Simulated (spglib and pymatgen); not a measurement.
Simulated powder pattern, Cu Kα, λ = 1.54184 Å (kinematic, ideal powder, no thermal factors, no anomalous dispersion; the 14 strongest lines at most, above 1 %, up to 2θ = 90°):

```
2θ (°)  I/Imax (%)
------  ----------
12.66          100
20.46           30
23.31           22
25.69           14
26.11           27
27.21           95
28.62           24
30.37           11
31.54           13
34.10           11
42.67          8.8
44.50           14
52.32          8.6
53.73          9.2
```

**Question.** Pick the candidate that matches the pattern.
A. BaCuP2O7, P-1 (No. 2), a = 5.2771 Å, b = 7.6675 Å, c = 7.6807 Å, α = 103.60°, β = 91.67°, γ = 95.40°
B. Li2CuP2O7, C2/c (No. 15), a = 15.5015 Å, b = 5.0106 Å, c = 8.7835 Å, α = γ = 90.00°, β = 115.60°
C. CuNi2(PO4)2, P2₁/c (No. 14), a = 4.7305 Å, b = 9.5785 Å, c = 7.9845 Å, α = γ = 90.00°, β = 125.84°
D. LiVP2O7, P2₁ (No. 4), a = 4.8987 Å, b = 8.3196 Å, c = 7.0473 Å, α = γ = 90.00°, β = 108.29°

**Answer.** B, Li2CuP2O7, C2/c (No. 15), a = 15.5015 Å, b = 5.0106 Å, c = 8.7835 Å, α = γ = 90.00°, β = 115.60°

Other candidates: CuNi2(PO4)2, DFT-relaxed, Materials Project mp-510642; BaCuP2O7, DFT-relaxed, Materials Project mp-8851; LiVP2O7, DFT-relaxed, Materials Project mp-18911.

The structure is the DFT-relaxed one (GGA, GGA+U or r2SCAN) of Materials Project entry mp-6412. By spglib and pymatgen, symprec 0.01 Å.
